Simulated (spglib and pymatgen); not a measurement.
Ti6AgS12 in C2/m

Space group C2/m (No. 12); a = 13.8880 Å, b = 10.2876 Å, c = 5.9438 Å, α = γ = 90.00°, β = 115.16°

| atom | site | symmetry | x | y | z |
|---|---|---|---|---|---|
| Ti | 8j | 1 | 0.2485 | 0.1666 | 0.2534 |
| Ti | 4i | m | 0.2437 | 0.0000 | 0.7471 |
| Ag | 2b | 2/m | 0.0000 | 0.5000 | 0.0000 |
| S | 8j | 1 | 0.1361 | 0.1677 | 0.4705 |
| S | 8j | 1 | 0.3608 | 0.1677 | 0.0293 |
| S | 4i | m | 0.3611 | 0.0000 | 0.5252 |
| S | 4i | m | 0.3638 | 0.5000 | 0.0268 |

**Question.** Generate every atomic position in the conventional cell.

**Answer.** 38 atoms, in fractional coordinates:

```csv
atom,x,y,z
Ti,0.2485,0.1667,0.2534
Ti,0.2485,0.8333,0.2534
Ti,0.2515,0.3333,0.7466
Ti,0.2515,0.6667,0.7466
Ti,0.7485,0.3333,0.2534
Ti,0.7485,0.6667,0.2534
Ti,0.7515,0.1667,0.7466
Ti,0.7515,0.8333,0.7466
Ti,0.2437,0.0000,0.7471
Ti,0.2563,0.5000,0.2529
Ti,0.7437,0.5000,0.7471
Ti,0.7563,0.0000,0.2529
Ag,0.0000,0.5000,0.0000
Ag,0.5000,0.0000,0.0000
S,0.1361,0.1677,0.4705
S,0.1361,0.8323,0.4705
S,0.3639,0.3323,0.5295
S,0.3639,0.6677,0.5295
S,0.6361,0.3323,0.4705
S,0.6361,0.6677,0.4705
S,0.8639,0.1677,0.5295
S,0.8639,0.8323,0.5295
S,0.1392,0.3323,0.9707
S,0.1392,0.6677,0.9707
S,0.3608,0.1677,0.0293
S,0.3608,0.8323,0.0293
S,0.6392,0.1677,0.9707
S,0.6392,0.8323,0.9707
S,0.8608,0.3323,0.0293
S,0.8608,0.6677,0.0293
S,0.1389,0.5000,0.4748
S,0.3611,0.0000,0.5252
S,0.6389,0.0000,0.4748
S,0.8611,0.5000,0.5252
S,0.1362,0.0000,0.9732
S,0.3638,0.5000,0.0268
S,0.6362,0.5000,0.9732
S,0.8638,0.0000,0.0268
```

Structure: Materials Project mp-675920, relaxed with DFT. Worked out with spglib and pymatgen to 0.01 Å.
